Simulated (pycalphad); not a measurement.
Source of the numbers: pycalphad with the COST 507 light-alloy database (1999); pressure 1 atm. The data set is of 1999 and partly superseded. Phase fractions are per mole of atoms.

Alloy Al-38.3Zn (at.%). At 537 °C the liquid holds 40.8 and the fcc solid 15.6 at.% Zn; the final invariant liquid holds 88.3 at.%.

Use the Scheil equation x_L = x₀ f_L^(k−1) with a constant partition coefficient to estimate the liquid left at the invariant point, and compare with a stepwise Scheil-Gulliver run on the full database.

k = 0.38, so f_L = (88.3/38.3)^(1/(k − 1)) ≈ 0.26. The stepwise run (steps of 2 K), in which k changes along the path, leaves 0.19 at 381 °C.
